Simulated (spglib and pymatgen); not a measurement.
YAlCu in P-62m

Space group P-62m (No. 189); a = b = 7.020 Å, c = 4.004 Å, α = β = 90.00°, γ = 120.00°

| atom | site | symmetry | x | y | z |
|---|---|---|---|---|---|
| Y | 3g | m2m | 0.5858 | 0.5858 | 0.5000 |
| Al | 3f | m2m | 0.2326 | 0.2326 | 0.0000 |
| Cu | 2c | -6.. | 0.3333 | 0.6667 | 0.0000 |
| Cu | 1b | -62m | 0.0000 | 0.0000 | 0.5000 |

The cell is strained by +3 % along [111]; perpendicular directions and fractional coordinates are kept.

What space group results, and how do the sites split?

Monoclinic, point group m (order 2, from 12), Pearson symbol mS18. Geometry alone; nothing is said of energy. Sites in one of the equivalent settings:

Space group Cm (No. 8); a = 7.179 Å, b = 12.159 Å, c = 4.034 Å, α = 90.00°, β = 91.46°, γ = 90.00°

```
atom  site  symmetry       x       y       z
----  ----  --------  ------  ------  ------
Y       4b         1  0.2071  0.2071  0.5000
Y       2a         m  0.0858  0.5000  0.5000
Al      4b         1  0.3837  0.3837  0.0000
Al      2a         m  0.2326  0.0000  0.0000
Cu      4b         1  0.0000  0.3333  0.0000
Cu      2a         m  0.5000  0.5000  0.5000
```

The structure is the DFT-relaxed one (GGA, GGA+U or r2SCAN) of Materials Project entry mp-1079361. (spglib and pymatgen; tolerance 0.01 Å.)
